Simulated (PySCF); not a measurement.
```xyz
8

C     -1.1966    -0.2020    -0.0573
C     -0.0800     0.5006    -0.1735
C      1.2264    -0.1119     0.1070
O      2.2763     0.4669     0.0212
H     -1.1692    -1.2423     0.2468
H     -2.1697     0.2249    -0.2577
H     -0.0728     1.5410    -0.4749
H      1.1856    -1.1770     0.4128
```

Charge 0, multiplicity 1.

Problem. Give the Mulliken and meta-Löwdin atomic charges from CAM-B3LYP-D3(BJ)/def2-TZVP (PySCF).

Solution. 
```csv
atom,Mulliken (e),meta-Löwdin (e)
C1,-0.25,-0.20
C2,-0.08,-0.14
C3,0.09,0.28
O4,-0.25,-0.40
H5,0.14,0.13
H6,0.14,0.14
H7,0.14,0.13
H8,0.07,0.07
```
